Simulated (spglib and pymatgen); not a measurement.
# TmNiP structure problem

```yaml
crystal:
  lattice:
    - [3.84395, 0.00000, 0.00000]
    - [-1.92197, 3.32896, 0.00000]
    - [0.00000, 0.00000, 15.10480]
  atoms:
    - { symbol: Tm, position: [0.00000, 0.00000, 0.50000] }
    - { symbol: Tm, position: [0.00000, 0.00000, 0.00000] }
    - { symbol: Tm, position: [0.00000, 0.00000, 0.25000] }
    - { symbol: Tm, position: [0.00000, 0.00000, 0.75000] }
    - { symbol: Ni, position: [0.33333, 0.66667, 0.37017] }
    - { symbol: Ni, position: [0.66667, 0.33333, 0.62983] }
    - { symbol: Ni, position: [0.66667, 0.33333, 0.87017] }
    - { symbol: Ni, position: [0.33333, 0.66667, 0.12983] }
    - { symbol: P, position: [0.33333, 0.66667, 0.87789] }
    - { symbol: P, position: [0.66667, 0.33333, 0.12211] }
    - { symbol: P, position: [0.66667, 0.33333, 0.37789] }
    - { symbol: P, position: [0.33333, 0.66667, 0.62211] }
```

Q: Give the reciprocal lattice vectors (with 2π) and the volume of the Brillouin zone.

A: rows in 1/Å:
```
1.6346  0.9437  0.0000
0.0000  1.8874  0.0000
0.0000  0.0000  0.4160
```

Zone volume 1.283 Å⁻³.

Q: How many irreducible k-points remain of a Γ-centred 10×10×3 mesh, with time reversal?

A: 28 of 300.

Structure: Materials Project mp-1102558, relaxed with DFT. Worked out with spglib and pymatgen to 0.01 Å.
